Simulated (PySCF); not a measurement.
Gas-phase reaction: 3 CH2F2 + 6 CH → 3 CH2CF2 + C3H6 (propylene)

Computed with PySCF (xtb for GFN2) and rigid-rotor harmonic-oscillator thermochemistry at 1 bar. † marks an energy on the PBE0/def2-TZVP geometry and frequencies; other levels use their own. Open shells (unrestricted): CH (multiplicity 2, electronic degeneracy 4); the rest are closed-shell singlets. GFN2 has no spin-polarisation term. Spin-orbit splitting is ignored; it lowers the true energy and changes the entropy of CH. B3LYP is the form with VWN-RPA correlation. The harmonic model lacks anharmonicity and excited electronic states, which grow with temperature; levels with a mode under 35 cm⁻¹ are left out. Internal rotation in C3H6 (propylene) is treated as a harmonic vibration of one conformer, which makes the entropy rough. Warning, spin contamination: CH (B3LYP/def2-TZVP†, BLYP/def2-TZVP†, M06-2X/def2-TZVP†).

ΔH° and ΔS° at 298 K: B3LYP/def2-TZVP† -3213 kJ, -778 J/K; BLYP/def2-TZVP† -3209 kJ, -778 J/K; GFN2-xTB -3829 kJ, -770 J/K; M06-2X/def2-TZVP† -3292 kJ, -778 J/K.

**Question.** With the heat capacities included, give log10 K (1 bar) at 600, 800, 1600, 1800, 2500 K from B3LYP/def2-TZVP†, BLYP/def2-TZVP†, GFN2-xTB, M06-2X/def2-TZVP†.

**Answer.** 
```tsv
T (K)	B3LYP/def2-TZVP†	BLYP/def2-TZVP†	GFN2-xTB	M06-2X/def2-TZVP†
600	238.6	238.3	292.7	245.5
800	168.5	168.3	209.2	173.7
1600	63.7	63.6	84.3	66.3
1800	52.2	52.1	70.5	54.5
2500	26.4	26.3	39.7	28.1
```
